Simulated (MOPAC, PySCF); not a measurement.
ClF₃Si, SMILES `F[Si](F)(F)Cl`, neutral singlet in the gas phase. 

Cartesian coordinates (Å):
```xyz
5

F     -0.5256     1.4285    -0.4888
Si    -0.0726     0.0044    -0.0017
F     -0.6639    -1.0703    -0.9847
F     -0.6710    -0.2466     1.4300
Cl     1.9331    -0.1160     0.0453
```
Charge 0, multiplicity 1.

All levels are single points at this geometry (B3LYP-D3(BJ)/def2-TZVP); Pople sets use spherical d functions. Orbital energies aren't observables, and empty levels follow the basis.

B3LYP/LANL2DZ in PySCF gives gap (eV) = 9.48.

### Question
Estimate the gap (eV) from each of these levels: B3LYP-D3(BJ)/def2-TZVP in PySCF; PBE-D3(BJ)/def2-TZVP in PySCF; SVWN5/6-31G* in PySCF; PM3 in MOPAC; PM6 in MOPAC.

### Answer

```csv
level,gap (eV)
B3LYP-D3(BJ)/def2-TZVP in PySCF,10.09
PBE-D3(BJ)/def2-TZVP in PySCF,8.13
SVWN5/6-31G* in PySCF,7.96
PM3 in MOPAC,10.90
PM6 in MOPAC,11.76
```
